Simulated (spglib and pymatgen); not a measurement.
A powder of EuAl$_{3}$Pd$_{2}$ is hexagonal.

Simulated powder pattern, Co Kα, λ = 1.79026 Å (kinematic, ideal powder, no thermal factors, no anomalous dispersion; the 18 strongest lines at most, above 1 %, up to 2θ = 90°):

| 2θ (°) | I/Imax (%) |
|---|---|
| 23.80 | 20 |
| 24.69 | 21 |
| 26.86 | 39 |
| 32.18 | 27 |
| 32.86 | 14 |
| 37.41 | 11 |
| 40.98 | 100 |
| 43.47 | 74 |
| 44.83 | 40 |
| 48.72 | 30 |
| 50.16 | 29 |
| 51.84 | 8.9 |
| 67.33 | 40 |
| 69.91 | 23 |
| 78.09 | 11 |
| 79.80 | 13 |
| 85.73 | 12 |
| 86.03 | 14 |

Task: Assign Miller indices and find the cell.

Result: Centring P, a = b = 9.669 Å, c = 4.340 Å, α = β = 90.00°, γ = 120.00°. Lines: 23.80° (0001), 24.69° (2 0 -2 0), 26.86° (1 0 -1 1), 32.18° (1 1 -2 1), 32.86° (2 1 -3 0), 37.41° (3 0 -3 0), 40.98° (2 1 -3 1), 43.47° (2 2 -4 0), 44.83° (3 0 -3 1), 48.72° (0002), 50.16° (2 2 -4 1), 51.84° (3 1 -4 1), 67.33° (2 2 -4 2), 69.91° (5 0 -5 1), 78.09° (5 1 -6 1), 79.80° (6 0 -6 0), 85.73° (2 1 -3 3), 86.03° (4 3 -7 1). The structure behind the pattern has space group P6/mmm (No. 191); the lines alone need not fix it.

Coordinates from mp-1189717 of the Materials Project (computed, not measured). By spglib and pymatgen, symprec 0.01 Å.
